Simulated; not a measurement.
Density of states of Mg2ZnP2 (P1, 5 atoms in the cell).

```yaml
crystal:
  lattice:
    - [4.01407, 0.00000, 0.00000]
    - [-2.00704, 3.47629, 0.00000]
    - [0.00000, 0.00000, 6.54388]
  atoms:
    - { symbol: Mg, position: [0.66805, 0.32695, 0.63061] }
    - { symbol: Mg, position: [0.32918, 0.65490, 0.99824] }
    - { symbol: Zn, position: [0.99310, 0.00356, 0.36309] }
    - { symbol: P, position: [0.00581, 0.00526, 0.76511] }
    - { symbol: P, position: [0.67053, 0.34266, 0.24294] }
```

Method of the run: LDA (PW92), default PAW files made with PBE (plane waves).

SCF settings: basis.ecutwfc = 420 eV; kpoints.mp_grid.grid = 7 7 4; kpoints.mp_grid.shift = 0.5 0.5 0.5; hamiltonian.xc = lda; hamiltonian.pseudopotentials = {kind: paw} (the program's default PAW files); scf.occupations.method = fixed. Keys of the DOS step: output.dos.nscf_kmesh.grid = 11 11 6; output.dos.method = {smearing: {sigma: 0.02}} eV.

The starting cell comes from a database of computed structures (which also holds hypothetical and non-ambient phases and stackings), without a prior relaxation at this level. Its atoms were displaced at random from the sites of space group no. 156.

Total DOS (both spins), as means of the tabulated values in each energy bin; the zero is the program's Fermi level or highest filled level, and the curve is cut to this window:

(E (eV), states/eV/cell): (-7.88, 0.00); (-7.62, 0.00); (-7.38, 12.0); (-7.12, 22.9); (-6.88, 4.77); (-6.62, 0.34); (-6.38, 0.00); (-6.12, 0.00); (-5.88, 0.10); (-5.62, 0.86); (-5.38, 1.59); (-5.12, 1.58); (-4.88, 1.12); (-4.62, 2.05); (-4.38, 2.19); (-4.12, 2.40); (-3.88, 1.61); (-3.62, 1.71); (-3.38, 2.51); (-3.12, 1.54); (-2.88, 2.41); (-2.62, 2.82); (-2.38, 2.05); (-2.12, 2.91); (-1.88, 2.91); (-1.62, 3.07); (-1.38, 3.15); (-1.12, 3.83); (-0.88, 2.78); (-0.62, 1.46); (-0.38, 0.95); (-0.12, 0.40); (0.12, 0.01); (0.38, 0.00); (0.62, 0.00); (0.88, 0.13); (1.12, 0.67); (1.38, 0.83); (1.62, 1.39); (1.88, 1.88)

The gap on the SCF mesh is 1.03 eV.

Keys are those of the program.
